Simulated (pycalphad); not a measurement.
Source of the numbers: pycalphad with the COST 507 light-alloy database (1999); pressure 1 atm. These are 1990s assessments: newer ones move some temperatures and phases.

Molar enthalpy of Al-8.06Sn-2.14Zn (at.%) in equilibrium (SER reference):

| T (K) | H (kJ/mol) | phases |
|---|---|---|
| 1100 | 35.45 | liquid |
| 1060 | 34.19 | liquid |
| 1020 | 32.93 | liquid |
| 980 | 31.68 | liquid |
| 940 | 30.42 | liquid |
| 920 | 29.79 | liquid |
| 900 | 29.17 | liquid |
| 860 | 21.30 | fcc + liquid |
| 820 | 16.80 | fcc + liquid |
| 780 | 14.97 | fcc + liquid |
| 740 | 13.48 | fcc + liquid |
| 700 | 12.12 | fcc + liquid |
| 660 | 10.84 | fcc + liquid |
| 620 | 9.62 | fcc + liquid |
| 580 | 8.43 | fcc + liquid |
| 540 | 7.28 | fcc + liquid |
| 500 | 6.16 | fcc + liquid |
| 480 | 5.01 | fcc + bct (Sn) |
| 460 | 4.47 | fcc + bct (Sn) |
| 420 | 3.40 | fcc + bct (Sn) |
| 380 | 2.31 | fcc + bct (Sn) + hcp (Zn) |

Cooling from 900 K to 480 K, across the freezing range, releases 24.2 kJ/mol, or 686 J/g. The slope is 31 J/(mol K) in the liquid and 27 J/(mol K) just below the solidus, where it includes any heat of precipitation. Liquidus 888 K, solidus 487 K. Changes were sought between steps of 20 K, so a narrower field can be missed.
